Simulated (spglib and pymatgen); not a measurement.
Space group Cmcm (No. 63); a = 3.9802 Å, b = 10.3386 Å, c = 5.7050 Å, α = β = γ = 90.00°

| atom | site | symmetry | x | y | z |
|---|---|---|---|---|---|
| Y | 4c | m2m | 0.0000 | 0.6948 | 0.2500 |
| Al | 4a | 2/m.. | 0.0000 | 0.0000 | 0.0000 |
| Si | 4c | m2m | 0.0000 | 0.4017 | 0.2500 |

### Question
Do the factor-group analysis of the Γ-point phonons.

### Answer
Point group mmm, 6 atoms in the primitive cell, 18 modes. Γ = 2Ag + 2B1g + 2B3g + Au + 4B1u + 4B2u + 3B3u. Acoustic: B1u + B2u + B3u. IR active: 3B1u + 3B2u + 2B3u. Raman active: 2Ag + 2B1g + 2B3g. Silent: Au. (Labels as in phonopy's character tables, standard setting.)

### Question
State what symmetry allows for the dielectric, piezoelectric and elastic tensors.

### Answer
| Item | Result |
|---|---|
| Point group | mmm |
| Centre of inversion | yes |
| Chiral (Sohncke) group | no |
| Spontaneous polarisation | forbidden |
| Dielectric tensor | 3 independent; non-zero ε11, ε22, ε33 |
| Piezoelectric tensor | all zero |
| Elastic tensor | 9 independent; non-zero C11, C12, C13, C22, C23, C33, C44, C55, C66 |

(Cartesian frame: a along x, b in the xy plane; Voigt indices.)

The structure is the DFT-relaxed one (GGA, GGA+U or r2SCAN) of Materials Project entry mp-31080. (spglib and pymatgen; tolerance 0.01 Å.)
